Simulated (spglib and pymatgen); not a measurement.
Film: CeZnPO, R-3m, hexagonal axes (No. 166), a = b = 3.9860 Å, c = 30.9962 Å, α = β = 90.00°, γ = 120.00°.

Substrate: Pt, Fm-3m (No. 225), a = b = c = 3.9432 Å, α = β = γ = 90.00°; face (111).

### Question
Find a small coincidence cell for low-index faces of CeZnPO on Pt (111), and its misfit.

### Answer
One answer among several that fit: lattice matching after Zur and McGill, cells up to 250 Å², about 3 % in length and 1 % in angle, strain as put on the film; geometry alone, chemistry at the interface ignored.

| film face | film meshes | substrate meshes | area (Å²) | side 1 (Å) | side 2 (Å) | angle (°) | strain 1 (%) | strain 2 (%) |
|---|---|---|---|---|---|---|---|---|
| (001) | 9 | 19 | 127.9 | 12.15 | 12.15 | 60.0 | +1.6 | +1.6 |
| (100) | none | – | – | – | – | – | – | – |
| (110) | 3 | 32 | 215.4 | 11.15 | 19.52 | 81.8 | -1.4 | +2.0 |
| (012) | 4 | 24 | 161.6 | 11.15 | 15.52 | 68.9 | -1.4 | -2.6 |

Pt: The structure is the DFT-relaxed one (GGA, GGA+U or r2SCAN) of Materials Project entry mp-126.

The structure is the DFT-relaxed one (GGA, GGA+U or r2SCAN) of Materials Project entry mp-13207. By spglib and pymatgen, symprec 0.01 Å.
